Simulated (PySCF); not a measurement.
Sn(H)2(F)(Cl), H2ClFSn, SMILES [F][SnH2][Cl] (PBE0/def2-SVP optimised geometry):

```
5

Sn    -0.416    -0.731     0.000
F     -0.955    -1.680     1.598
Cl    -1.164    -2.047    -1.783
H     -1.286     0.731     0.000
H      1.286    -0.731     0.000
```

Level of theory: PBE0/def2-TZVP, def2 effective core potentials past Kr (PySCF 2.14.0).

Task: What are the frontier orbital energies and the dipole moment?

Result: HOMO-2 -10.24 eV, HOMO-1 -9.34 eV, HOMO -9.11 eV, LUMO -1.37 eV, LUMO+1 -0.87 eV; dipole moment 3.12 D.
